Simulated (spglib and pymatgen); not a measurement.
Total pair distribution g(r) of the ideal crystal, all pairs weighted alike, broadened by a Gaussian of σ = 0.08 Å:

(r (Å), g(r)): (2.7, 0.00); (2.8, 0.01); (2.9, 0.30); (3.0, 1.56); (3.1, 2.49); (3.2, 2.76); (3.3, 3.59); (3.4, 4.14); (3.5, 3.01); (3.6, 1.80); (3.7, 0.67); (3.8, 0.08); (3.9, 0.00); (4.0, 0.05); (4.1, 0.51); (4.2, 1.56); (4.3, 1.55); (4.4, 1.10); (4.5, 1.08); (4.6, 0.42); (4.7, 0.04); (4.8, 0.01); (4.9, 0.12); (5.0, 0.49); (5.1, 0.48); (5.2, 0.55); (5.3, 1.03); (5.4, 0.95); (5.5, 0.72); (5.6, 0.70); (5.7, 1.14); (5.8, 1.99); (5.9, 2.08); (6.0, 1.77)

Q: Pick the candidate that matches the pair distribution.
A. SnSe, Fm-3m (No. 225), a = b = c = 6.0209 Å, α = β = γ = 90.00°
B. PrSn2, Cmmm (No. 65), a = 4.4953 Å, b = 16.5084 Å, c = 4.6075 Å, α = β = γ = 90.00°
C. SnTe, Fm-3m (No. 225), a = b = c = 6.3716 Å, α = β = γ = 90.00°
D. Pr3Sn5, Cmcm (No. 63), a = 10.3594 Å, b = 8.2473 Å, c = 10.6497 Å, α = β = γ = 90.00°

A: D, Pr3Sn5, Cmcm (No. 63), a = 10.3594 Å, b = 8.2473 Å, c = 10.6497 Å, α = β = γ = 90.00°

Other candidates: PrSn2, DFT-relaxed, Materials Project mp-1025069; SnSe, DFT-relaxed, Materials Project mp-2693; SnTe, DFT-relaxed, Materials Project mp-1883.

The structure is the DFT-relaxed one (GGA, GGA+U or r2SCAN) of Materials Project entry mp-1190005. (spglib and pymatgen; tolerance 0.01 Å.)
